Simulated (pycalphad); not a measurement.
All values are pycalphad results on the COST 507 light-alloy database (1999) (1 atm), not direct measurements. The database dates from 1999; later assessments differ in places, in temperatures and in the compounds included.

How does the equilibrium phase assembly of Li-32.1Al (at.%) change on cooling from 1600 K to 350 K?


```
T (K)     phases above     phases below
-----  ---------------  ---------------
900.9           liquid    ALLI + liquid
793.6    ALLI + liquid  AL2LI3 + liquid
607.6  AL2LI3 + liquid  AL2LI3 + AL4LI9
```
Changes were sought between steps of 50 K, so a narrower field can be missed.

Database names, with the compositions (at.%) that they take in these runs: ALLI: Li 54 Al 45; AL2LI3: Li 60 Al 40; AL4LI9: Li 69 Al 31.
